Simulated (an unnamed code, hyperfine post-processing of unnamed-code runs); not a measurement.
# K2CoP2H6O8: working out a paramagnetic 31P shift

A spin-polarised calculation (DFT, PBEsol+U, plane-wave PAW, default files (PAW set soft_2), collinear spin, scalar-relativistic; the unnamed code) with all Co moments parallel (S = 1.5 each) puts a spin density ρ↑ − ρ↓ of 0.05076 e/Å³, counted along the moments, at one P nucleus (2 Co through links of 131° (2)). Take g = 2, spin-only moments and Θ = 0 K (a pure Curie law); γ/2π of 31P is 17.2515 MHz/T.

**Task.** Find the contact field, the hyperfine constant and the contact shift at 340 K and 360 K, supposing that the crystal is a paramagnet with these local moments at both.

1. A spin density ρ_s carries a moment density μB ρ_s, and the contact field is B_c = (2μ₀/3) μB ρ_s. For 1 e/Å³ that is 7.769 T, so B_c = 0.3944 T.

2. With H = A S·I summed over the ions, A = γB_c/(2πS) = 17.2515 × 0.3944 / 1.5 = 4.54 MHz.

3. In a field B0 the paramagnet reaches only a fraction of saturation, M/M_sat = g μB (S + 1) B0 / [3 k_B (T − Θ)]. At 340 K this is 3.2927e-03 per tesla, or 0.774 % at 2.35 T.

4. The shift is that fraction of B_c over B0, so B0 drops out: δ = 0.3944 × 3.2927e-03 × 10⁶ = 1300 ppm at 340 K.

5. At 360 K it scales by (340 − Θ)/(360 − Θ) = 0.944, to 1230 ppm.

6. The sign says that the spin at the nucleus is parallel to the Co moments, as where half-filled orbitals delocalise onto the site. Over this level and the 2 others of the session's ladder with the same moment and an open gap (any hybrids aside), the field runs from 0.324 to 0.406 T. Orbital and pseudocontact parts are not included.

Measured cost of this study's runs, whether or not they are used above (unnamed code, K2CoP2H6O8, 19 atoms, cutoff 420 eV), all on 4 threads of AMD EPYC 9R45 (Zen 5), shared host:

| run | level | k-mesh | runs | wall time |
| --- | --- | --- | --- | --- |
| relaxation of atoms and fields at the nuclei | PBEsol+U, spin-polarised | 5×5×3 | 1 | 44 s |
| SCF and fields at the nuclei | PBEsol+U, spin-polarised | 5×5×4 | 2 | 14 to 16 s each |
| SCF and fields at the nuclei | LDA+U, spin-polarised | 5×5×4 | 1 | 13 s |
| SCF and fields at the nuclei (altered settings) | PBEsol+U, spin-polarised | 5×5×4 | 1 | 12 s |

[Hosts, paths, dates, database ids (printed as entryN), source tags and the programs' standing remarks are cut or masked in the printed files.]
